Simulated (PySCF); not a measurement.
Gas-phase reaction: 3 GeF4 + O3 → 3 GeF3 + 3 FO

Computed with PySCF (xtb for GFN2) and rigid-rotor harmonic-oscillator thermochemistry at 1 bar. † marks an energy on the PBE0/def2-TZVP geometry and frequencies; other levels use their own. CCSD(T) freezes the core. Open shells (unrestricted): GeF3 (multiplicity 2), FO (multiplicity 2); the rest are closed-shell singlets. GFN2 has no spin-polarisation term. Spin-orbit splitting is ignored; it lowers the true energy and changes the entropy of FO. B3LYP is the form with VWN-RPA correlation. Ge: all electrons, no relativistic terms. GeF3: computed as isolated molecules; such fragments, hydroxides, amides, oligomers or adducts are transient or little studied in the gas. CCSD(T) isn't extrapolated to the basis-set limit. Strong static correlation: O3. Warning, large T1 diagnostic: O3 (CCSD(T)/def2-TZVPP†).

BLYP/def2-TZVP† gives ΔH°(298 K) = 1356 kJ.

What do B3LYP/def2-TZVP†, CCSD(T)/def2-TZVPP†, GFN2-xTB give?

B3LYP/def2-TZVP†: 1398 kJ; CCSD(T)/def2-TZVPP†: 1562 kJ; GFN2-xTB: 1333 kJ. For scale, ΔH°(298 K) is 1356 kJ at this level, 1460 kJ at ωB97M-V/def2-TZVP†, and runs from 1080 to 1727 kJ over the 20 levels computed.
